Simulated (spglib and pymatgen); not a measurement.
## Nd(NiGe)2 structure problem

Input:

```xyz
5
Lattice="-2.0632 2.0632 4.8913 2.0632 -2.0632 4.8913 2.0632 2.0632 -4.8913" Properties=species:S:1:pos:R:3 pbc="T T T"
Nd     0.0000     0.0000     0.0000
Ni     2.0632     0.0000     2.4457
Ni     0.0000     2.0632     2.4457
Ge     0.0000     0.0000     6.1961
Ge     0.0000     0.0000     3.5866
```

**Question.** Reduce this cell to its standard setting and name the space group.

**Answer.** Tetragonal, point group 4/mmm, Pearson symbol tI10; the primitive cell holds 5 atoms. Sites, in one of the equivalent choices of origin:

Space group I4/mmm (No. 139); a = b = 4.1264 Å, c = 9.7827 Å, α = β = γ = 90.00°

| atom | site | symmetry | x | y | z |
|---|---|---|---|---|---|
| Nd | 2a | 4/mmm | 0.0000 | 0.0000 | 0.0000 |
| Ni | 4d | -4m2 | 0.0000 | 0.5000 | 0.2500 |
| Ge | 4e | 4mm | 0.0000 | 0.0000 | 0.3666 |

The structure is the DFT-relaxed one (GGA, GGA+U or r2SCAN) of Materials Project entry mp-4302. Analysis: spglib and pymatgen, 0.01 Å.
